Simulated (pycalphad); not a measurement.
Computed with pycalphad from the COST 507 light-alloy database (1999), at 1 atm. The data set is of 1999 and partly superseded. Amounts are mole fractions of atoms.

Task: Give the equilibrium state of Zn-30.15Sn (at.%) at 325 K.

Result: 
```
T = 325.00 K, P = 101325 Pa, N = 1 mol of atoms
G = -14498 J/mol, H = 704 J/mol, S = 46.77 J/(mol K)  (SER reference)
chemical potentials (J/mol): Zn -13560, Sn -16670
phase             fraction      x(Zn)      x(Sn)
HCP_ZN              0.6979     1.0000   6.46e-06
BCT_A5              0.3021     0.0019     0.9981
```

Task: Give the equilibrium state of Zn-30.15Sn (at.%) at 500 K.

Result: 
```
T = 500.00 K, P = 101325 Pa, N = 1 mol of atoms
G = -23955 J/mol, H = 8746 J/mol, S = 65.40 J/(mol K)  (SER reference)
chemical potentials (J/mol): Zn -22287, Sn -27820
phase             fraction      x(Zn)      x(Sn)
HCP_ZN              0.6303     0.9993   0.000706
LIQUID              0.3697     0.1857     0.8143
```

HCP_ZN is hcp (Zn); BCT_A5 is bct (Sn).
